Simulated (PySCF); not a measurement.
Gas-phase reaction: InCl + Cl2 ⇌ InCl3

Method: PySCF energies plus ideal-gas RRHO corrections (1 bar). † marks an energy on the PBE0/def2-TZVP geometry and frequencies; other levels use their own. MP2 freezes the core. All species are closed-shell singlets. In: scalar-relativistic def2 core potential, no spin-orbit coupling. MP2 isn't extrapolated to the basis-set limit.

| level | ΔH°(298 K), kJ |
|---|---|
| BLYP/def2-TZVP† | -232 |
| HF/def2-TZVP† | -325 |
| MP2/def2-TZVPP† | -312 |
| PBE/def2-SVP | ? |
| PBE0/def2-SVP† | ? |
| LDA/def2-TZVP† | ? |

Some entries are withheld; supply them.


- PBE/def2-SVP, ΔH°(298 K), kJ: -280
- PBE0/def2-SVP†, ΔH°(298 K), kJ: -307
- LDA/def2-TZVP†, ΔH°(298 K), kJ: -289
